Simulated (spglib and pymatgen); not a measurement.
# Nd$_{3}$Cu$_{4}$(P$_{2}$O)$_{2}$ in I4/mmm

Space group I4/mmm (No. 139); a = 3.991 Å, b = 3.991 Å, c = 26.542 Å, α = 90.00°, β = 90.00°, γ = 90.00°

| atom | site | symmetry | x | y | z |
|---|---|---|---|---|---|
| Nd | 4e | 4mm | 0.0000 | 0.0000 | 0.2952 |
| Nd | 2a | 4/mmm | 0.0000 | 0.0000 | 0.0000 |
| Cu | 8g | 2mm. | 0.0000 | 0.5000 | 0.0941 |
| P | 4e | 4mm | 0.0000 | 0.0000 | 0.4580 |
| P | 4e | 4mm | 0.0000 | 0.0000 | 0.1407 |
| O | 4d | -4m2 | 0.0000 | 0.5000 | 0.2500 |

All O atoms are moved by 0.15 Å along [001], the rest is kept.

**Question.** Which space group has the crystal after this change?

**Answer.** Tetragonal, point group 4mm (order 8, from 16), Pearson symbol tI26. Sites in one of the equivalent settings:

Space group I4mm (No. 107); a = 3.9907 Å, b = 3.9907 Å, c = 26.5416 Å, α = 90.00°, β = 90.00°, γ = 90.00°

| atom | site | symmetry | x | y | z |
|---|---|---|---|---|---|
| Nd | 2a | 4mm | 0.0000 | 0.0000 | 0.2952 |
| Nd | 2a | 4mm | 0.0000 | 0.0000 | 0.7048 |
| Nd | 2a | 4mm | 0.0000 | 0.0000 | 0.0000 |
| Cu | 4b | 2mm. | 0.0000 | 0.5000 | 0.0941 |
| Cu | 4b | 2mm. | 0.0000 | 0.5000 | 0.4059 |
| P | 2a | 4mm | 0.0000 | 0.0000 | 0.4580 |
| P | 2a | 4mm | 0.0000 | 0.0000 | 0.5420 |
| P | 2a | 4mm | 0.0000 | 0.0000 | 0.1407 |
| P | 2a | 4mm | 0.0000 | 0.0000 | 0.8593 |
| O | 4b | 2mm. | 0.0000 | 0.5000 | 0.2557 |

Coordinates from mp-1209832 of the Materials Project (computed, not measured). Analysis: spglib and pymatgen, 0.01 Å.
